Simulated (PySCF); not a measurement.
Gas-phase reaction: TeF6 + C2F4 ⇌ TeF4 + 2 CF3

Method: PySCF energies plus ideal-gas RRHO corrections (1 bar). † marks an energy on the PBE0/def2-TZVP geometry and frequencies; other levels use their own. MP2 freezes the core. Open shells (unrestricted): CF3 (multiplicity 2); the rest are closed-shell singlets. Te: scalar-relativistic def2 core potential, no spin-orbit coupling. MP2 isn't extrapolated to the basis-set limit; its ΔH°(298 K) is 97.9 kJ in def2-SVP and 160.6 kJ in def2-TZVPP. The harmonic model lacks anharmonicity and excited electronic states, which grow with temperature; levels with a mode under 35 cm⁻¹ are left out.

ΔH° and ΔS° at 298 K: BLYP/def2-TZVP† 91 kJ, 222 J/K; M06-2X/def2-TZVP† 174 kJ, 222 J/K; MP2/def2-TZVPP† 161 kJ, 222 J/K; PBE0/def2-TZVP 125 kJ, 222 J/K; LDA/def2-TZVP† 185 kJ, 222 J/K.

Question: With the heat capacities included, give log10 K (1 bar) at 800, 1000, 1200, 2000, 2500 K from BLYP/def2-TZVP†, M06-2X/def2-TZVP†, MP2/def2-TZVPP†, PBE0/def2-TZVP, LDA/def2-TZVP†.

Answer: 
```tsv
T (K)	BLYP/def2-TZVP†	M06-2X/def2-TZVP†	MP2/def2-TZVPP†	PBE0/def2-TZVP	LDA/def2-TZVP†
800	5.3	-0.1	0.8	3.1	-0.8
1000	6.4	2.1	2.8	4.7	1.5
1200	7.1	3.5	4.1	5.6	3.0
2000	8.4	6.2	6.6	7.5	5.9
2500	8.7	7.0	7.2	8.0	6.7
```
